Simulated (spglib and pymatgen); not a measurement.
Space group P6₃/mmc (No. 194); a = b = 6.280 Å, c = 4.486 Å, α = β = 90.00°, γ = 120.00°

| atom | site | symmetry | x | y | z |
|---|---|---|---|---|---|
| Tb | 2d | -6m2 | 0.6667 | 0.3333 | 0.2500 |
| Ga | 6h | mm2 | 0.1446 | 0.2891 | 0.2500 |

Problem. How many optical modes are there at Γ, of which symmetry, and which show in IR and Raman spectra?

Solution. Point group 6/mmm, 8 atoms in the primitive cell, 24 modes. Γ = A1g + A2g + 2B1g + E1g + 3E2g + 2A2u + B1u + B2u + 3E1u + E2u. Acoustic: A2u + E1u. IR active: A2u + 2E1u. Raman active: A1g + E1g + 3E2g. Silent: A2g + 2B1g + B1u + B2u + E2u. (Labels as in phonopy's character tables, standard setting.)

The structure is the DFT-relaxed one (GGA, GGA+U or r2SCAN) of Materials Project entry mp-867246. (spglib and pymatgen; tolerance 0.01 Å.)
